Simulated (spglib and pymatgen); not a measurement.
```cif
data_Al2Sn6Zr10
_chemical_formula_sum 'Zr10 Al2 Sn6'
_space_group_name_H-M_alt 'P63/mcm'
_space_group_IT_number 193
_space_group_name_Hall '-P 6c 2'
_cell_length_a 8.71259
_cell_length_b 8.71259
_cell_length_c 5.89897
_cell_angle_alpha 90.000
_cell_angle_beta 90.000
_cell_angle_gamma 120.000
loop_
_atom_site_label
_atom_site_type_symbol
_atom_site_symmetry_multiplicity
_atom_site_Wyckoff_symbol
_atom_site_fract_x
_atom_site_fract_y
_atom_site_fract_z
_atom_site_occupancy
Zr1 Zr 4 d 0.33333 0.66667 0.00000 1
Zr2 Zr 6 g 0.26875 0.26875 0.75000 1
Al1 Al 2 b 0.00000 0.00000 0.00000 1
Sn1 Sn 6 g 0.38587 0.38587 0.25000 1
```

Task: Compute the powder pattern for Ag Kα radiation (λ = 0.560885 Å).

Result: Simulated powder pattern, Ag Kα, λ = 0.560885 Å (kinematic, ideal powder, no thermal factors, no anomalous dispersion; the 30 strongest lines at most, above 1 %, up to 2θ = 30°):

```csv
2θ (°),I/Imax (%),hkl
4.26,8.2,(1 0 -1 0)
9.18,4.9,(1 1 -2 1)
10.91,20,(0002)
11.29,13,(2 1 -3 0)
12.54,84,(2 1 -3 1)
12.80,87,(3 0 -3 0)
13.19,100,(1 1 -2 2)
13.86,6.2,(2 0 -2 2)
15.78,3.6,(2 2 -4 1)
16.35,29,(3 1 -4 1)
16.85,8.2,(3 0 -3 2)
18.42,26,(2 2 -4 2)
19.44,14,(3 2 -5 1)
19.95,23,(2 1 -3 3)
20.33,5.7,(4 0 -4 2)
21.65,4.4,(3 2 -5 2)
21.92,12,(0004)
22.27,4.0,(3 3 -6 0)
22.50,15,(4 1 -5 2)
22.57,11,(3 1 -4 3)
22.68,7.6,(4 2 -6 0)
23.35,19,(4 2 -6 1)
23.89,4.0,(5 1 -6 0)
24.10,11,(5 0 -5 2)
24.52,14,(5 1 -6 1)
24.93,6.4,(3 2 -5 3)
25.47,24,(3 0 -3 4)
28.12,10,(4 2 -6 3)
29.11,8.0,(5 1 -6 3)
29.81,6.6,(2 1 -3 5)
```

Structure: Materials Project mp-510321, relaxed with DFT. Worked out with spglib and pymatgen to 0.01 Å.
